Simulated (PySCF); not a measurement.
Gas-phase reaction: 2 GeO + 2 CH3CHO (ethanal) ⇌ 2 GeO2 + C4H8 (cis-2-butene)

Energies from PySCF, thermal terms from the rigid-rotor harmonic-oscillator model, ideal gas at 1 bar. S°(298 K) at PBE0/def2-TZVP differs from the NASA 1993 table for C4H8 (cis-2-butene) (-6 J/mol/K); whether the harmonic model or the table's entry is off was not settled. † marks an energy on the PBE0/def2-TZVP geometry and frequencies; other levels use their own. MP2 freezes the core. All species are closed-shell singlets. Ge: all electrons, no relativistic terms. GeO2: computed as isolated molecules; such fragments, hydroxides, amides, oligomers or adducts are transient or little studied in the gas. MP2 isn't extrapolated to the basis-set limit; its ΔH°(298 K) is 241.1 kJ in def2-SVP and 166.6 kJ in def2-TZVPP. The harmonic model lacks anharmonicity and excited electronic states, which grow with temperature; levels with a mode under 35 cm⁻¹ are left out. Internal rotation in CH3CHO (ethanal), C4H8 (cis-2-butene) is treated as a harmonic vibration of one conformer, which makes the entropy rough.

ΔH° and ΔS° at 298 K: M06-2X/def2-TZVP† 211 kJ, -187 J/K; MP2/def2-TZVPP† 167 kJ, -187 J/K; PBE/def2-SVP 240 kJ, -185 J/K; PBE/def2-TZVP† 196 kJ, -187 J/K; PBE0/def2-TZVP 222 kJ, -187 J/K.

Q: With the heat capacities included, give log10 K (1 bar) at 500, 1200, 1400, 1800, 2500 K from M06-2X/def2-TZVP†, MP2/def2-TZVPP†, PBE/def2-SVP, PBE/def2-TZVP†, PBE0/def2-TZVP.

A: 
| T (K) | M06-2X/def2-TZVP† | MP2/def2-TZVPP† | PBE/def2-SVP | PBE/def2-TZVP† | PBE0/def2-TZVP |
|---|---|---|---|---|---|
| 500 | -31.8 | -27.1 | -34.7 | -30.2 | -32.9 |
| 1200 | -18.5 | -16.6 | -19.7 | -17.8 | -19.0 |
| 1400 | -17.1 | -15.4 | -18.1 | -16.5 | -17.5 |
| 1800 | -15.2 | -13.9 | -15.9 | -14.7 | -15.5 |
| 2500 | -13.2 | -12.3 | -13.7 | -12.9 | -13.5 |
